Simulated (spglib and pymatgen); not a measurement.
```cif
data_Nd4Pt4Sn4
_chemical_formula_sum 'Nd4 Sn4 Pt4'
_space_group_name_H-M_alt 'Pnma'
_space_group_IT_number 62
_space_group_name_Hall '-P 2ac 2n'
_cell_length_a 7.46349
_cell_length_b 4.62916
_cell_length_c 8.06017
_cell_angle_alpha 90.000
_cell_angle_beta 90.000
_cell_angle_gamma 90.000
loop_
_atom_site_label
_atom_site_type_symbol
_atom_site_symmetry_multiplicity
_atom_site_Wyckoff_symbol
_atom_site_fract_x
_atom_site_fract_y
_atom_site_fract_z
_atom_site_occupancy
Nd1 Nd 4 c 0.01231 0.25000 0.69543 1
Sn1 Sn 4 c 0.17656 0.25000 0.08373 1
Pt1 Pt 4 c 0.28995 0.25000 0.40924 1
```

Question: Do the factor-group analysis of the Γ-point phonons.

Answer: Point group mmm, 12 atoms in the primitive cell, 36 modes. Γ = 6Ag + 3B1g + 6B2g + 3B3g + 3Au + 6B1u + 3B2u + 6B3u. Acoustic: B1u + B2u + B3u. IR active: 5B1u + 2B2u + 5B3u. Raman active: 6Ag + 3B1g + 6B2g + 3B3g. Silent: 3Au. (Labels as in phonopy's character tables, standard setting.)

Coordinates from mp-20347 of the Materials Project (computed, not measured). Worked out with spglib and pymatgen to 0.01 Å.
